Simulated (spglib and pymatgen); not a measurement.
Space group Imma (No. 74); a = 5.019 Å, b = 5.055 Å, c = 7.723 Å, α = β = γ = 90.00°

```csv
atom,site,symmetry,x,y,z
Er,4e,mm2,0.0000,0.7500,0.1279
Co,4c,.2/m.,0.2500,0.2500,0.2500
Ru,4b,2/m..,0.0000,0.0000,0.5000
```

**Question.** List all atoms of the conventional cell.

**Answer.** 12 atoms, in fractional coordinates:

| atom | x | y | z |
|---|---|---|---|
| Er | 0.0000 | 0.2500 | 0.8721 |
| Er | 0.0000 | 0.7500 | 0.1279 |
| Er | 0.5000 | 0.2500 | 0.6279 |
| Er | 0.5000 | 0.7500 | 0.3721 |
| Co | 0.2500 | 0.2500 | 0.2500 |
| Co | 0.2500 | 0.7500 | 0.7500 |
| Co | 0.7500 | 0.2500 | 0.2500 |
| Co | 0.7500 | 0.7500 | 0.7500 |
| Ru | 0.0000 | 0.0000 | 0.5000 |
| Ru | 0.0000 | 0.5000 | 0.5000 |
| Ru | 0.5000 | 0.0000 | 0.0000 |
| Ru | 0.5000 | 0.5000 | 0.0000 |

Coordinates from mp-1225544 of the Materials Project (computed, not measured). Worked out with spglib and pymatgen to 0.01 Å.
